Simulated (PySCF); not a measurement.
Gas-phase reaction: Ga(CH3)3 → GaH3 + C3H4 (allene) + 2 H

Method: PySCF energies plus ideal-gas RRHO corrections (1 bar). † marks an energy on the PBE0/def2-TZVP geometry and frequencies; other levels use their own. MP2 freezes the core. 6-31G* has spherical d functions here. Open shells (unrestricted): H (multiplicity 2); the rest are closed-shell singlets. Ga: all electrons, no relativistic terms. Methyl groups turn as free rotors in Ga(CH3)3. GaH3: computed as isolated molecules; such fragments, hydroxides, amides, oligomers or adducts are transient or little studied in the gas. MP2 isn't extrapolated to the basis-set limit; its ΔH°(298 K) is 747.1 kJ in def2-SVP and 787.7 kJ in def2-TZVPP. The harmonic model lacks anharmonicity and excited electronic states, which grow with temperature; levels with a mode under 35 cm⁻¹ are left out.

```
level               ΔE electronic, kJ  ΔH°(298 K), kJ  ΔS°(298 K), J/K  ΔG°(1200 K), kJ
------------------  -----------------  --------------  ---------------  ---------------
HF/6-31G*                         714             637              335              214
MP2/def2-TZVPP†                   859             788              334              368
PBE0/def2-TZVP                    842             771              334              351
r2SCAN/def2-TZVP†                 844             773              334              352
ωB97X-V/def2-TZVP†                855             784              334              364
```
ΔH° is lowest at HF/6-31G* and highest at MP2/def2-TZVPP†. No reference value is set beside these.
